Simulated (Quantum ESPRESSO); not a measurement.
A self-consistent single point of NiSi₂ (I4mm, 3 atoms in the cell) with Quantum ESPRESSO.

Computed with PBE, PSlibrary ultrasoft (PBE) pseudopotentials (plane waves; Quantum ESPRESSO 7.5).

```
CELL_PARAMETERS angstrom
      0.00000     2.69688     2.69688
      2.69688     0.00000     2.69688
      2.69688     2.69688     0.00000
ATOMIC_POSITIONS crystal
  Si 0.25000 0.25000 0.25000
  Si 0.75000 0.75000 0.75000
  Ni 0.00927 0.00927 0.99073
```

Reference input (self-consistent single point, DFT, PBE, plane waves, PSlibrary ultrasoft (PBE) pseudopotentials): ecutwfc = 50 Ry; ecutrho = 300 Ry; occupations = smearing; smearing = gauss; degauss = 0.0073499 Ry; potentials = {Si: Si.pbe-n-rrkjus_psl.1.0.0.UPF, Ni: Ni.pbe-n-rrkjus_psl.1.0.0.UPF}; K_POINTS = automatic 7 7 7 0 0 0; conv_thr = 1e-10 Ry; mixing_beta = 0.7. This run's input differs from it in these lines:

```diff
@@ -13,5 +13,3 @@
     ecutrho = 300
-    occupations = 'smearing'
-    smearing = 'gauss'
-    degauss = 0.0073499
+    occupations = 'tetrahedra_opt'
 /
@@ -29,3 +27,3 @@
 K_POINTS automatic
-7 7 7  0 0 0
+6 6 6  0 0 0
 CELL_PARAMETERS angstrom
```

Output (repeated stretches shortened):

```
     Self-consistent Calculation

     iteration #  1     ecut=    50.00 Ry     beta= 0.70

     total energy              =    -123.26044537 Ry
     estimated scf accuracy    <       0.35007955 Ry

     iteration #  2     ecut=    50.00 Ry     beta= 0.70

     total energy              =    -122.57043524 Ry
     estimated scf accuracy    <       9.19973508 Ry

     iteration #  3     ecut=    50.00 Ry     beta= 0.70

     total energy              =    -123.48494549 Ry
     estimated scf accuracy    <       0.01330519 Ry

   [... 95 blocks of this kind left out ...]

     iteration # 99     ecut=    50.00 Ry     beta= 0.70

     total energy              =    -123.48988291 Ry
     estimated scf accuracy    <          7.4E-09 Ry

     iteration #100     ecut=    50.00 Ry     beta= 0.70

     total energy              =    -123.48988291 Ry
     estimated scf accuracy    <          3.5E-09 Ry
     End of self-consistent calculation

     convergence NOT achieved after 100 iterations: stopping

   JOB DONE.
```

The run ended unconverged after 100 iterations. 

The starting cell has typed, rounded lattice constants, without a prior relaxation at this level. Its lattice was rescaled by up to half a per cent. One atom was moved a little off its site on purpose.

Cost on one core of a shared machine: roughly 2 min.
